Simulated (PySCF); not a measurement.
Gas-phase reaction: 4 InH + H₂O ⇌ 2 InH₃ + In₂O

Energies from PySCF, thermal terms from the rigid-rotor harmonic-oscillator model, ideal gas at 1 bar. † marks an energy on the PBE0/def2-TZVP geometry and frequencies; other levels use their own. MP2 freezes the core. All species are closed-shell singlets. In: scalar-relativistic def2 core potential, no spin-orbit coupling. InH, InH₃: computed as isolated molecules; such fragments, hydroxides, amides, oligomers or adducts are transient or little studied in the gas. MP2 isn't extrapolated to the basis-set limit.

ωB97X-V/def2-TZVP† gives ΔH°(298 K) = -254 kJ.

**Question.** What do PBE0/def2-TZVP, MP2/def2-SVP†, PBE/def2-TZVP† give?

**Answer.** PBE0/def2-TZVP: -214 kJ; MP2/def2-SVP†: -265 kJ; PBE/def2-TZVP†: -214 kJ. For scale, ΔH°(298 K) is -254 kJ at this level, -234 kJ at ωB97M-V/def2-TZVP†, and runs from -292 to -91 kJ over the 18 levels computed.
